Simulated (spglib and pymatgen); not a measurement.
This cell was written in a non-standard basis with a shifted origin.

```
HfGeRh
1.0
    7.46367    -0.94397    -1.37383
    2.09257     7.09843     1.92830
    1.91866    -3.10616     1.40946
Ge Hf Rh
3 3 3
Direct
  0.12748   0.09613   0.13452
  0.46081   0.42946   0.13452
  0.79415   0.76279   0.63452
  0.22048   0.33646   0.78186
  0.36782   0.76279   0.06085
  0.79415   0.18912   0.06085
  0.79415   0.51437   0.88610
  0.04257   0.76279   0.88610
  0.54573   0.01121   0.63136
```

Question: Reduce this cell to its standard setting and name the space group.

Answer: Hexagonal, point group -6m2, Pearson symbol hP9; the primitive cell holds 9 atoms. Sites, in one of the equivalent choices of origin:

Space group P-62m (No. 189); a = b = 6.5703 Å, c = 3.9136 Å, α = β = 90.00°, γ = 120.00°

| atom | site | symmetry | x | y | z |
|---|---|---|---|---|---|
| Hf | 3g | m2m | 0.4263 | 0.4263 | 0.5000 |
| Ge | 2c | -6.. | 0.3333 | 0.6667 | 0.0000 |
| Ge | 1b | -62m | 0.0000 | 0.0000 | 0.5000 |
| Rh | 3f | m2m | 0.0000 | 0.2484 | 0.0000 |

Structure: Materials Project mp-1079167, relaxed with DFT. Analysis: spglib and pymatgen, 0.01 Å.
